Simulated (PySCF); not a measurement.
Gas-phase reaction: 3 InBr + 3 HBr = 2 InBr₃ + InH₃

Method: PySCF energies (xtb for GFN2) plus ideal-gas RRHO corrections (1 bar). † marks an energy on the PBE0/def2-TZVP geometry and frequencies; other levels use their own. MP2 freezes the core. All species are closed-shell singlets. In: scalar-relativistic def2 core potential, no spin-orbit coupling. Br: all electrons, no relativistic terms. InH₃: computed as isolated molecules; such fragments, hydroxides, amides, oligomers or adducts are transient or little studied in the gas. MP2 isn't extrapolated to the basis-set limit.

```csv
level,"ΔH°(298 K), kJ"
GFN2-xTB,63
M06-2X/def2-TZVP†,-137
MP2/def2-TZVPP†,?
PBE/def2-SVP,-49
PBE/def2-TZVP†,?
PBE0/def2-TZVP,?
ωB97X-V/def2-TZVP†,-155
```

Some entries are withheld; supply them.


- MP2/def2-TZVPP†, ΔH°(298 K), kJ: -101
- PBE/def2-TZVP†, ΔH°(298 K), kJ: -57
- PBE0/def2-TZVP, ΔH°(298 K), kJ: -104
